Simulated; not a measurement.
# What Pb2C (model cell, started as antifluorite) distorts into

Which phase does Pb2C (model cell, started as antifluorite) fall into along its unstable mode, and how much energy does it gain?

Method: DFT PBEsol, scalar-relativistic, plane waves, PAW.

The structure was built from a prototype and need not be the compound's stable phase.

## 1. Starting point

It takes space group Fm-3m (No. 225, cubic). The conventional cell has a = 6.489 Å, b = 6.489 Å, c = 6.489 Å, α = 90.00°, β = 90.00°, γ = 90.00°. Nearest to C lie 8 Pb at 2.81 Å. Pb has 4 C at 2.81 Å nearest. Farther neighbours are not listed.

## 2. Phonons on a q mesh

The cell comes from relaxations at this level that are not shown. Stability and thermal properties need the whole zone. Linear response on a 4×4×4 q mesh gives force constants as far as a supercell of that size would.

input.yaml reads:

```yaml
crystal:
  lattice:
    - [0.0, 3.2445700064, 3.2445700064]
    - [3.2445700064, 0.0, 3.2445700064]
    - [3.2445700064, 3.2445700064, 0.0]
  atoms:
    - { symbol: C, position: [0.0, 0.0, 0.0] }
    - { symbol: Pb, position: [0.25, 0.25, 0.25] }
    - { symbol: Pb, position: [0.75, 0.75, 0.75] }
kpoints:
  mp_grid: { grid: [12, 12, 12] }
hamiltonian:
  xc: pbesol
scf:
  occupations: { method: methfessel_paxton, width: 0.2 }
output:
  eigenvalues: true
phonons:
  method: dfpt
  qmesh: [4, 4, 4]
  temperatures: { t_max: 1000, t_step: 50 }
  qpath:
    path:
      - [[0.0, 0.0, 0.0], [0.5, 0.0, 0.5], [0.625, 0.25, 0.625]]
      - [[0.375, 0.375, 0.75], [0.0, 0.0, 0.0], [0.5, 0.5, 0.5], [0.5, 0.25, 0.75], [0.5, 0.0, 0.5]]
    npoints: 10
```

Command:

```sh
$ dft run input.yaml --threads 4 --pin off --max-ram 7168MiB --backend cpu --events-out ev --progress --plain --runs-dir out
```

Numbers of over 12 decimals in the logs are rounded to 6 here.

The program printed:

```text
Warning: phonons: the dynamical matrix that this run interpolates holds no multipole term above the dipole-dipole one, and a site of this crystal is no centre of inversion, so its interpolated transverse optical and acoustic branches and sound speeds can stay off near Gamma, and the density of states and the thermodynamics with them. What a run solves at a wave vector of phonons.qpoints, Gamma apart, where the deck admits one, is free of this, and under fd what a larger phonons.supercell samples
Engine: dft, aarch64-unknown-linux-gnu
Pseudopotentials: kind: paw
Pseudopotential: C, paw, valence charge 4, recommended cutoff 420 eV (normal), C.paw
Pseudopotential: Pb, paw, valence charge 14, recommended cutoff 420 eV (normal), Pb.paw
Functional definition: PBEsol
  exchange = pbesol_x
  correlation = pbesol_c
Crystal: 3 atoms, lattice volume = 68.313 Å³
Basis set: ecut = 420 eV, 1363 PW (Γ), exchange–correlation on 64×64×64 points (8 copies of the dense FFT grid, shifted against one another)
Bands: 20, of which v1, the nominal top of the filled ones, is band 16 counted from 1 (15 counted from 0)
Symmetry: 48 space group operations
k-points: 72 of 1728
Non-local potential: C, projectors of the file, l = 0: 2, l = 1: 2, l = 2: 1
Non-local potential: Pb, projectors of the file, l = 0: 2, l = 1: 2, l = 2: 2, l = 3: 2
PAW form: soft (Blöchl's): semilocal exchange-correlation on the pseudo side does not see the compensation charge
PAW frozen core: C, regenerated for the run's functional, and the local potential with it (the file was generated under x = pbe(κ = 0.804, μ = 0.219515), c = pbe(β = 0.066725))
PAW frozen core: Pb, regenerated for the run's functional, and the local potential with it (the file was generated under x = pbe(κ = 0.804, μ = 0.219515), c = pbe(β = 0.066725))
PAW one-centre angular grid: C, 110 points (default); XC on 64 Gauss nodes
PAW one-centre angular grid: Pb, 590 points (default); XC on 64 Gauss nodes
Initial density: superposition of atomic densities (neutral atoms: chi_scale 0, normalization atom), corrected by the library's trained network
Initial wavefunctions: pseudopotential atomic-orbital guess
Functional: x = pbesol(κ = 0.804, μ = 0.123457), c = pbesol(β = 0.046)
SCF iter   1: F=—  HF=-23752.420857 eV  |F-HF|=—  |Δ(HF+E_count)|=         —  Δρ=7.97e-3  dr2=8.11e-2  ethr=1.77e-3  ⟨swp⟩=5.7  Hψ=6786  notcnv=0
preconditioner: auto → Kerker (q_TF=auto, 2.404 Å⁻¹)  [metal: Δε(μ)=0.113 eV  Ē_g=15.056 eV  σ=0.200 eV  W_gap=0.46  n_scr=14 (ndim 8)  ℏωp=25.4 eV  f_vac=0.001  D(μ)=0.38/eV (n_scr^D=0)]
SCF iter   2: F=—  HF=-23752.408895 eV  |F-HF|=—  |Δ(HF+E_count)|=   1.20e-2  S|Δr|=    0.00e0  Δρ=4.16e-3  dr2=2.28e-2  ethr=2.54e-4  ⟨swp⟩=1.0  Hψ=2017  notcnv=0
SCF iter   3: F=—  HF=-23752.405041 eV  |F-HF|=—  |Δ(HF+E_count)|=   3.85e-3  S|Δr|=    0.00e0  Δρ=4.29e-4  dr2=8.89e-5  ethr=7.11e-5  ⟨swp⟩=1.9  Hψ=1619  notcnv=0
SCF iter   4: F=—  HF=-23752.405053 eV  |F-HF|=—  |Δ(HF+E_count)|=   1.25e-5  S|Δr|=    0.00e0  Δρ=1.15e-4  dr2=7.76e-6  ethr=2.78e-7  ⟨swp⟩=3.0  Hψ=2777  notcnv=0
SCF iter   5: F=—  HF=-23752.405050 eV  |F-HF|=—  |Δ(HF+E_count)|=   3.40e-6  S|Δr|=    0.00e0  Δρ=4.15e-5  dr2=9.62e-7  ethr=2.43e-8  ⟨swp⟩=3.0  Hψ=2607  notcnv=0
SCF iter   6: F=—  HF=-23752.405051 eV  |F-HF|=—  |Δ(HF+E_count)|=   1.51e-6  S|Δr|=    0.00e0  Δρ=1.23e-5  dr2=1.26e-7  ethr=3.01e-9  ⟨swp⟩=2.0  Hψ=1616  notcnv=0
SCF iter   7: F=—  HF=-23752.405051 eV  |F-HF|=—  |Δ(HF+E_count)|=   1.09e-8  S|Δr|=    0.00e0  Δρ=4.29e-6  dr2=1.67e-8  ethr=3.94e-10  ⟨swp⟩=2.3  Hψ=2581  notcnv=0
SCF iter   8: F=—  HF=-23752.405051 eV  |F-HF|=—  |Δ(HF+E_count)|=  1.60e-10  S|Δr|=    0.00e0  Δρ=1.03e-6  dr2=6.98e-10  ethr=5.22e-11  ⟨swp⟩=2.9  Hψ=2597  notcnv=0
SCF iter   9: F=—  HF=-23752.405051 eV  |F-HF|=—  |Δ(HF+E_count)|=  1.31e-10  S|Δr|=    0.00e0  Δρ=1.77e-7  dr2=1.80e-11  ethr=2.18e-12  ⟨swp⟩=2.1  Hψ=2541  notcnv=0
SCF iter  10: F=-23752.405051 eV  HF=-23752.405051 eV  |F-HF|=7.28e-12  |Δ(HF+E_count)|=  3.64e-12  S|Δr|=    0.00e0  Δρ=2.27e-8  dr2=2.98e-13  ethr=1.00e-12  ⟨swp⟩=6.0  Hψ=6962  notcnv=0
SCF 1 converged in 10 iterations: F = -23752.405051 eV  dr2 = 2.98e-13
  greatest PAW one-centre occupation: 0.979 electrons in one spin orbital (limit 2), on the Pb atom at site 2 (counted from 0), in its partial waves of l = 2
Initial density: read from a saved state, or passed on in memory by an earlier SCF of this step, an earlier step, the calling program or the single point that the run made first
iter 1 solved again at ethr=1.19e-7 eV; its pass at ethr=3.10e-3 eV (dr2=3.82e-5 eV) is discarded
SCF iter   1: F=—  HF=-23752.405054 eV  |F-HF|=—  |Δ(HF+E_count)|=         —  Δρ=4.99e-7  dr2=9.10e-11  ethr=1.19e-7  ⟨swp⟩=3.4  Hψ=11287  notcnv=0
eigensolver tolerance schedule: the retry pair's looser diagonalisation over-reported the residual by 420380.06 of it (diagonalisation noise at an unbounded share of the residual, at the tolerance the schedule requests for it); recorded, not acted on — ethr = c·dr2/N_el stays at c = 1.0e-1
preconditioner: auto → Kerker (q_TF=auto, 2.404 Å⁻¹)  [metal: Δε(μ)=0.077 eV  Ē_g=15.030 eV  σ=0.200 eV  W_gap=0.31  n_scr=14 (ndim 8)  ℏωp=25.4 eV  f_vac=0.005  D(μ)=0.35/eV (n_scr^D=0)]
SCF iter   2: F=—  HF=-23752.405051 eV  |F-HF|=—  |Δ(HF+E_count)|=   2.33e-6  S|Δr|=    0.00e0  Δρ=2.46e-7  dr2=2.40e-11  ethr=1.00e-12  ⟨swp⟩=4.1  Hψ=4122  notcnv=0
SCF iter   3: F=—  HF=-23752.405051 eV  |F-HF|=—  |Δ(HF+E_count)|=    0.00e0  S|Δr|=    0.00e0  Δρ=1.63e-7  dr2=1.03e-11  ethr=1.00e-12  ⟨swp⟩=3.8  Hψ=4385  notcnv=0
SCF iter   4: F=-23752.405051 eV  HF=-23752.405051 eV  |F-HF|=3.64e-12  |Δ(HF+E_count)|=  3.64e-12  S|Δr|=    0.00e0  Δρ=7.68e-8  dr2=2.19e-12  ethr=1.00e-12  ⟨swp⟩=2.0  Hψ=2884  notcnv=0
SCF 2 converged in 4 iterations: F = -23752.405051 eV  dr2 = 2.19e-12
phonons: the bands overlap, so this run is a metal and interpolates without the dipole-dipole term. If the crystal is really an insulator or semiconductor, its LO-TO splitting is missing
NSCF: frozen V_eff on 72 k-points
WARN: eigensolver did not converge in 23 slots of this pass, the one above among them; of largest residual over every band (k=35): 1 band(s) unlocked (lowest unlocked band 19, counted from 0; max residual 1.63e-1 eV among the unlocked bands, 1.63e-1 eV over every band); of lowest unlocked band (k=1): band 19
NSCF: frozen V_eff on 163 k-points
DFPT response loops at q = (0, 0, 0) (fractional): preconditioner auto → Kerker (q_TF=auto, 2.404 Å⁻¹) (partly filled bands, converged f_vac=0.005); β = 1.00, the filter's whole step (`scf.mixing.beta` (0.50) is not read by the response loops under this deck's `scf.mixing.preconditioner`; to damp them name `kerker` or `kerker_dos`, under which they read `scf.mixing.beta`, and type it under 1.00, their step now; both keys bind the ground state too); Broyden in place of MSR1
NSCF: frozen V_eff on 1872 k-points
DFPT response loops at q = (0, 0, 0.25) (fractional): mixed as the last ones told, above
NSCF: frozen V_eff on 952 k-points
DFPT response loops at q = (0, 0, -0.5) (fractional): mixed as the last ones told, above
NSCF: frozen V_eff on 1020 k-points
DFPT response loops at q = (0, 0.25, 0.25) (fractional): mixed as the last ones told, above
NSCF: frozen V_eff on 3456 k-points
DFPT response loops at q = (0, 0.25, -0.5) (fractional): mixed as the last ones told, above
NSCF: frozen V_eff on 1872 k-points
DFPT response loops at q = (0, 0.25, -0.25) (fractional): mixed as the last ones told, above
NSCF: frozen V_eff on 560 k-points
DFPT response loops at q = (0, -0.5, -0.5) (fractional): mixed as the last ones told, above
NSCF: frozen V_eff on 1020 k-points
DFPT response loops at q = (0.25, -0.5, -0.25) (fractional): mixed as the last ones told, above
SCF converged after 10 iterations
Stability not checked: this state was not tested for a lower state beside it, because cold or Methfessel-Paxton smearing, or corrected tetrahedra, fill the levels in a way that the test cannot read (fill_not_monotonic; see scf.lower_state_search)
Free energy (F): -23752.405051 eV
Harris-Foulkes:  -23752.405051 eV  (|F-HF|=7.28e-12)
Internal energy: -23752.407119 eV  (E = F + TS)
E sigma→0 (E₀):  -23752.405568 eV
Entropy (-TS):   0.002067 eV (0.689 meV/atom)
Fermi energy:    10.496932 eV
--- Per-component energies (eV) ---
  E_band       = -67.249493
  E_kinetic    = 656.237020
  E_local      = -2148.413718  (includes V_loc(G=0)·N_el)
  E_nonlocal   = 731.879177
  E_hartree    = 844.775488
  E_xc         = -484.168951
  E_vxc        = -322.657220  (∫ρ·V_xc dr)
  E_paw        = -20604.103467  (= ΣΔE_a)
  E_vpaw       = -673.845797  (= ΣTr[D̂ρ^β])
  E_aug_tail   = 0.000088  (compensation charges beyond the density's cutoff)
  E_ewald      = -2748.758089
  E_core_change = 0.145334  (= ΣΔE_core)
  E_smearing   = 0.002067  (= −TS)
  E_closure    = 0.000000  (closes the sum)
  Σ components = -23752.405051   (vs F -23752.405051, Δ=0.00e0)
--- Band table (eV; the first three rows and the last of 72) ---
  k-point 0: bands = [... 12 lower, 6.0383, 9.3270, 9.3270, 9.3270, 10.2192, 10.2192, 10.2192, 15.4536]
  k-point 1: bands = [... 12 lower, 5.7539, 9.0668, 9.1577, 9.1577, 10.4358, 10.4358, 10.9415, 15.0939]
  k-point 2: bands = [... 12 lower, 5.0904, 8.8742, 8.8742, 9.1469, 10.8315, 10.8315, 11.9615, 14.7193]
  k-point 71: bands = [... 12 lower, 1.8387, 5.8992, 9.8691, 9.8691, 10.3347, 11.9346, 14.5852, 14.5852]
--- Phonons (Γ-DFPT): 2 representative perturbations + reference (Σ response iterations 6) ---
  ASR residual: 4.332e-6 → 0.000e0 eV/Å²; symmetrization residual: 4.893e-7 eV/Å²
  ASR residual per site (eV/Å²): 3.38e-6 4.33e-6 4.33e-6
  Γ frequencies (cm⁻¹): 0.00 0.00 0.00 100.35 100.35 100.35 120.98 120.98 120.98
--- Phonons (arbitrary-q DFPT): 8 irreducible q on the 4×4×4 mesh ---
  q = [0.0000, 0.0000, 0.0000] (star 1, of the zone-centre solve; hermiticity 2.45e-7, symmetrization 5.81e-12): -0.00 0.00 0.00 100.35 100.35 100.35 120.98 120.98 120.98
  q = [0.0000, 0.0000, 0.2500] (star 8, 2 solved perturbations on 936 of 1728 k-point pairs; hermiticity 3.93e-7, symmetrization 3.04e-12): 33.61 33.61 49.63 91.10 91.10 92.08 134.63 134.63 224.77
  q = [0.0000, 0.0000, -0.5000] (star 4, 2 solved perturbations on 476 of 1728 k-point pairs; hermiticity 2.66e-6, symmetrization 1.11e-6): 64.41 64.41 70.73 70.73 70.90 84.19 128.71 128.71 169.91
  q = [0.0000, 0.2500, 0.2500] (star 6, 4 solved perturbations in 1608 linear systems a pass and spin channel, the states on 510 of 1728 k-point pairs; hermiticity 1.39e-7, symmetrization 1.08e-12): -20.85 -20.85 67.54 79.20 99.49 99.49 129.20 129.20 225.07
  q = [0.0000, 0.2500, -0.5000] (star 24, 4 solved perturbations in 5328 linear systems a pass and spin channel, the states on 1728 of 1728 k-point pairs; hermiticity 1.96e-7, symmetrization 1.94e-9): 29.65 30.72 35.07 87.33 90.86 97.54 102.96 121.26 204.39
  q = [0.0000, 0.2500, -0.2500] (star 12, 4 solved perturbations in 2892 linear systems a pass and spin channel, the states on 936 of 1728 k-point pairs; hermiticity 2.62e-7, symmetrization 3.85e-13): -18.15 63.44 67.49 67.97 78.34 102.75 138.90 170.31 178.86
  q = [0.0000, -0.5000, -0.5000] (star 3, 4 solved perturbations in 886 linear systems a pass and spin channel, the states on 280 of 1728 k-point pairs; hermiticity 1.24e-7, symmetrization 7.80e-9): -24.36 5.67 5.67 59.29 59.29 100.01 100.01 110.41 230.82
  q = [0.2500, -0.5000, -0.2500] (star 6, 4 solved perturbations in 1544 linear systems a pass and spin channel, the states on 510 of 1728 k-point pairs; hermiticity 3.84e-6, symmetrization 2.68e-6): -82.11 -23.33 -8.78 69.09 69.09 107.78 112.18 177.32 177.32
  sum rule: each row above includes the acoustic sum rule's correction from the zone centre's row sums; it moved no ω² by more than (0.28 cm⁻¹)²
  mesh force constants: q→R imaginary residual 8.36e-18; ASR residual 4.332e-6 → 0.000e0 eV/Å²; symmetrization residual 3.553e-15 eV/Å²
  interpolated dispersion: 62 rows × 9 modes
  density of states and harmonic sums: on the 20×20×20 q-mesh, interpolated from the force constants of a 4×4×4 supercell (no non-analytic term)
  largest difference from the sums on the solved wave vectors: F 1.94e-2 eV, S 2.24e-5 and C_V 2.00e-6 eV/K
  zero-point energy: 0.049953 eV/cell   skipped modes (ω ≤ 0): 215, of them read as no rigid motion or as one in doubt: 212 (7.729e-1 modes/cell left out, lowest -82.11 cm⁻¹)   left out of the sums: 8.59e-2 of the cell's modes: C_V's classical limit lies that fraction below 3 k_B per atom; for a crystal, a wire or a layer, F and S can be off by more, and a phonons.interpolated_qmesh denser along its periods is the remedy for the sampling
```

The job ended after 9.4 min (4 threads of Arm Neoverse V2, shared host; peak memory 4.6 GiB; 37 min of CPU time).

The column dr2 measures how far the density is from self-consistency, as an energy; F and HF (Harris–Foulkes) agree once it is small.

This step gave:

```yaml
volume_per_atom: 22.77 Å³
gap_on_the_k_mesh: 0 eV
sum_rule_residual_before_enforcement: 4.33e-6 eV/Å²
lowest_frequency_on_the_path: -82.11 cm⁻¹
point_group: m-3m
highest_frequency_on_the_path_or_at_a_solved_wavevector: 233.5 cm⁻¹
highest_optical_mode_at_the_zone_centre_no_lo_to_term: 121.0 cm⁻¹
lowest_optical_zone_centre_mode: 100.3 cm⁻¹
lowest_mode_on_the_q_mesh_acoustic_modes_at_gamma_apart: -82.11 cm⁻¹
```

Frequencies (cm⁻¹) solved at each irreducible wavevector; negative means imaginary. Frequencies by wavevector, by row:

| q in reciprocal lattice units | star | mode 1 | mode 2 | mode 3 | mode 4 | mode 5 | mode 6 | mode 7 | mode 8 | mode 9 |
| --- | --- | --- | --- | --- | --- | --- | --- | --- | --- | --- |
| 0 0 0 | 1 | 0 | 0 | 0 | 100.3 | 100.3 | 100.3 | 121 | 121 | 121 |
| 0 0 0.25 | 8 | 33.6 | 33.6 | 49.6 | 91.1 | 91.1 | 92.1 | 134.6 | 134.6 | 224.8 |
| 0 0 -0.5 | 4 | 64.4 | 64.4 | 70.7 | 70.7 | 70.9 | 84.2 | 128.7 | 128.7 | 169.9 |
| 0 0.25 0.25 | 6 | -20.9 | -20.9 | 67.5 | 79.2 | 99.5 | 99.5 | 129.2 | 129.2 | 225.1 |
| 0 0.25 -0.5 | 24 | 29.6 | 30.7 | 35.1 | 87.3 | 90.9 | 97.5 | 103 | 121.3 | 204.4 |
| 0 0.25 -0.25 | 12 | -18.1 | 63.4 | 67.5 | 68 | 78.3 | 102.8 | 138.9 | 170.3 | 178.9 |
| 0 -0.5 -0.5 | 3 | -24.4 | 5.7 | 5.7 | 59.3 | 59.3 | 100 | 100 | 110.4 | 230.8 |
| 0.25 -0.5 -0.25 | 6 | -82.1 | -23.3 | -8.8 | 69.1 | 69.1 | 107.8 | 112.2 | 177.3 | 177.3 |

Interpolated from a 4×4×4 q mesh. Phonon branches along the path, in cm⁻¹:

| point | branch 1 | branch 2 | branch 3 | branch 4 | branch 5 | branch 6 | branch 7 | branch 8 | branch 9 |
| --- | --- | --- | --- | --- | --- | --- | --- | --- | --- |
| Γ | 0 | 0 | 0 | 100 | 100 | 100 | 121 | 121 | 121 |
| halfway | -21 | -21 | 68 | 79 | 100 | 100 | 129 | 129 | 225 |
| X | -24 | 6 | 6 | 59 | 59 | 100 | 100 | 110 | 231 |
| halfway | -24 | 18 | 20 | 62 | 63 | 98 | 99 | 114 | 225 |
| U | -23 | 36 | 37 | 76 | 76 | 96 | 99 | 120 | 208 |
| jump to K | -23 | 36 | 37 | 76 | 76 | 96 | 99 | 120 | 208 |
| halfway | -14 | 49 | 65 | 80 | 81 | 101 | 139 | 160 | 213 |
| Γ | 0 | 0 | 0 | 100 | 100 | 100 | 121 | 121 | 121 |
| halfway | 34 | 34 | 50 | 91 | 91 | 92 | 135 | 135 | 225 |
| L | 64 | 64 | 71 | 71 | 71 | 84 | 129 | 129 | 170 |
| halfway | 32 | 34 | 58 | 72 | 82 | 99 | 108 | 162 | 167 |
| W | -82 | -23 | -9 | 69 | 69 | 108 | 112 | 177 | 177 |
| halfway | -45 | -24 | 1 | 37 | 92 | 103 | 110 | 113 | 218 |
| X | -24 | 6 | 6 | 59 | 59 | 100 | 100 | 110 | 231 |

The phonon branches as a text plot (rows in cm⁻¹):

```
    227 |      *********                    **                ***
    214 |    **         ***     **         *  *              *
    201 |                  *   *  **           *            *
    187 |   *               *             *                *
    174 |                    **     *           ***    ****
    161 |  *                   **        *         *****   *
    148 |                   *    ***                *
    135 | ******             *****  **  *  *********        *
    122 |**             *****     *********       ***        *
    109 |       * ******   * ***                     ************
     95 |********************   **************      ****      ***
     82 |   ****  **      ***** **           **********     **
     69 |    ***    *  ***  *****              *************   *
     56 |   *   *    ***    *  * *          ***** **  *     *   *
     43 |        *        **    ****       * **     ** *     * *
     30 |  *            ***       ***     ***         **      *
     17 | *       **   *            **  ***            **      *
      3 |*           **               ***               *     ***
    -10 | ***       *           ******                   *****
    -23 |    *******************                         ********
    -36 |                                               *
    -49 |
    -62 |                                                    *
    -76 |                                                ****
         Γ           X  U|K            Γ         L        W     X
```

Symmetry leaves 8 wavevectors to solve. The lowest mode among them, the acoustic zeros apart, lies at q = (0.25, -0.5, -0.25) and is imaginary, 82.1i cm⁻¹, so the energy falls along it.

## 3. The mode frozen in, largest atomic shift 0 Å

The mode followed lies at q = (0, -0.5, -0.5) with frequency 24.4i cm⁻¹, one of the unstable modes though not the softest. At small amplitude the distorted cell has space group no. 137 by a symmetry search on the positions. The undistorted cell that holds it gives the zero of energy on the same k mesh.

System of this step: Pb2C (model cell, started as antifluorite). It takes space group Fm-3m (No. 225, cubic). Conventional cell: a = 6.489 Å, b = 6.489 Å, c = 6.489 Å, α = 90.00°, β = 90.00°, γ = 90.00°. Nearest to C lie 8 Pb at 2.81 Å. Pb has 4 C at 2.81 Å nearest. Farther neighbours are not listed.

input.yaml reads:

```yaml
crystal:
  lattice:
    - [0.0, -3.2445700064, -3.2445700064]
    - [0.0, 3.2445700064, -3.2445700064]
    - [6.4891400128, 0.0, 0.0]
  atoms:
    - { symbol: C, position: [0.5, 0.5, 0.5] }
    - { symbol: C, position: [0.0, 0.0, 0.0] }
    - { symbol: Pb, position: [0.0, 0.5, 0.75] }
    - { symbol: Pb, position: [0.5, 0.0, 0.25] }
    - { symbol: Pb, position: [0.0, 0.5, 0.25] }
    - { symbol: Pb, position: [0.5, 0.0, 0.75] }
kpoints:
  mp_grid: { grid: [8, 8, 6] }
hamiltonian:
  xc: pbesol
scf:
  occupations: { method: methfessel_paxton, width: 0.2 }
output:
  forces: true
  stress: true
  eigenvalues: true
```

The program printed:

```text
[...]
Crystal: 6 atoms, lattice volume = 136.625 Å³
Basis set: ecut = 420 eV, 2701 PW (Γ), exchange–correlation on 64×64×90 points (8 copies of the dense FFT grid, shifted against one another)
Bands: 39, of which v1, the nominal top of the filled ones, is band 32 counted from 1 (31 counted from 0)
Symmetry: 32 space group operations
[...]
k-points: 60 of 384
[...]
k-point 0: bands = [... 28 lower, 8.5494, 9.3267, 9.3280, 9.3280, 10.2188, 10.2188, 10.2202, 11.9843, ... 3 higher]
  k-point 1: bands = [... 28 lower, 8.7176, 8.8419, 8.8419, 9.4095, 10.7114, 10.7114, 10.8389, 11.8890, ... 3 higher]
  k-point 2: bands = [... 28 lower, 8.1295, 8.1295, 9.1577, 9.5766, 11.4674, 11.4674, 11.7364, 12.3219, ... 3 higher]
  k-point 59: bands = [... 28 lower, 9.8699, 9.8699, 9.8699, 9.8699, 10.3346, 10.3346, 11.9346, 11.9346, ... 3 higher]
[key lines of the parts left out:]
SCF converged after 6 iterations
Free energy (F): -47504.811866 eV
Fermi energy:    10.534436 eV
P = ⅓ Tr σ = 0.0412 GPa (0.412 kbar)
```

It took 3.9 s on 4 threads; peak memory 0.58 GiB; 14 s of CPU time.

Numbers from this step:

| Property | Result |
| --- | --- |
| pressure | 0.04121 GPa |
| energy from the undistorted cell | 0 meV/atom |

The run ends at a pressure of 0.04 GPa.

[end of part 1 of 3]

[Logs are printed without paths, hosts, clocks, repeated set-up lines and the standing remarks that a program may print on its own settings, such as how far it seeks lower states.]

[Hosts, paths, dates, database ids (printed as entryN), source tags and the programs' standing remarks are cut or masked in the printed files.]
